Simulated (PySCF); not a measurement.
Gas-phase reaction: N2 + C2H5 → 2 HNC + 3 H

Method: PySCF energies (xtb for GFN2) plus ideal-gas RRHO corrections (1 bar). Table values come from the NASA 1993 polynomials. † marks an energy on the PBE0/def2-TZVP geometry and frequencies; other levels use their own. Open shells (unrestricted): C2H5 (multiplicity 2), H (multiplicity 2); the rest are closed-shell singlets. GFN2 has no spin-polarisation term. The table's entry may be an old estimate for C2H5, HNC (not checked at source).

GFN2-xTB gives ΔH°(298 K) = 914.5 kJ.

### Question
What does PBE0/def2-QZVP† give, and where does the table lie?

### Answer
PBE0/def2-QZVP†: 923.1 kJ. Table: 924.1 kJ.
